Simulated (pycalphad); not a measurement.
# Effect of Al content in Cr-Al

Computed with pycalphad from the COST 507 light-alloy database (1999), at 1 atm. The data set is of 1999 and partly superseded. Phase fractions are per mole of atoms. Diffusion is slow at the low end, where real alloys seldom reach equilibrium.

Q: One of these alloys has its liquidus at 1686 °C, its solidus at 1470 °C, and holds ALCR2 0.86, AL8CR5_L 0.14 at 527 °C. Which?
A) Cr-60.38Al (wt.%)
B) Cr-10.63Al (wt.%)
C) Cr-23.59Al (wt.%)

A: C, Cr-23.59Al (wt.%). The others: Cr-10.63Al (wt.%), liquidus 1849, solidus 1790; Cr-60.38Al (wt.%), liquidus 1223, solidus 1025

Database names, with the compositions (at.%) that they take in these runs: AL8CR5_L: Al 62 Cr 38; ALCR2: Cr 67 Al 33.
